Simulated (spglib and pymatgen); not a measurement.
## K11LiMn4O16 structure problem

```cif
data_K22Li2Mn8O32
_chemical_formula_sum 'K22 Li2 Mn8 O32'
_space_group_name_H-M_alt 'I-42m'
_space_group_IT_number 121
_space_group_name_Hall 'I -4 2'
_cell_length_a 7.96443
_cell_length_b 7.96443
_cell_length_c 17.79520
_cell_angle_alpha 90.000
_cell_angle_beta 90.000
_cell_angle_gamma 90.000
loop_
_atom_site_label
_atom_site_type_symbol
_atom_site_symmetry_multiplicity
_atom_site_Wyckoff_symbol
_atom_site_fract_x
_atom_site_fract_y
_atom_site_fract_z
_atom_site_occupancy
K1 K 4 e 0.00000 0.00000 0.29150 1
K2 K 4 c 0.00000 0.50000 0.00000 1
K3 K 4 d 0.00000 0.50000 0.25000 1
K4 K 8 i 0.19450 0.19450 0.12220 1
K5 K 2 b 0.00000 0.00000 0.50000 1
Li1 Li 2 a 0.00000 0.00000 0.00000 1
Mn1 Mn 8 i 0.24350 0.24350 0.37650 1
O1 O 8 i 0.30190 0.30190 0.28710 1
O2 O 8 i 0.35420 0.35420 0.44320 1
O3 O 16 j 0.03160 0.27890 0.38630 1
```

### Question
Which lines does a powder of this crystal give with Cu Kα radiation (λ = 1.54184 Å)?

### Answer
Simulated powder pattern, Cu Kα, λ = 1.54184 Å (kinematic, ideal powder, no thermal factors, no anomalous dispersion; the 30 strongest lines at most, above 1 %, up to 2θ = 90°):

```
2θ (°)  I/Imax (%)          hkl
------  ----------  -----------
18.65           29  (112)+(103)
19.96           11        (004)
22.32          5.9        (200)
25.50          2.9        (211)
27.45          3.2        (105)
29.25          5.4        (213)
30.12          100        (204)
31.78           39        (220)
34.15           17        (301)
35.66           19        (215)
37.10          9.7  (312)+(303)
40.56           11        (008)
43.73          3.6        (323)
43.75          5.0        (217)
43.76          3.6        (118)
45.56           16        (400)
48.50          3.9        (325)
49.63          3.3  (413)+(332)
52.42          8.4        (228)
55.59           22        (424)
60.15          7.1  (512)+(433)
62.62          8.8        (408)
66.40          4.9        (440)
67.39          6.6     (2 0 12)
67.81          5.6        (516)
69.64          3.2        (532)
74.61          3.0        (604)
82.95          3.2  (538)+(617)
85.14          3.5     (4 2 12)
87.25          3.0  (712)+(552)
```

The structure is the DFT-relaxed one (GGA, GGA+U or r2SCAN) of Materials Project entry mp-560465. Analysis: spglib and pymatgen, 0.01 Å.
